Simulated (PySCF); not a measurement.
B3LYP has the VWN-RPA correlation part, as in Gaussian. 

```xyz
4

C      1.2416    -0.0669    -0.0282
C     -0.0470     0.0020     0.0011
H     -0.6492    -0.9034     0.0079
H     -0.5454     0.9683     0.0193
```

Charge 0, multiplicity 1.

Q: Give the Mulliken and meta-Löwdin atomic charges from B3LYP-D3(BJ)/def2-TZVP (PySCF 2.14.0).

A: 
| atom | Mulliken (e) | meta-Löwdin (e) |
|---|---|---|
| C1 | -0.13 | -0.02 |
| C2 | -0.20 | -0.34 |
| H3 | 0.17 | 0.18 |
| H4 | 0.17 | 0.18 |
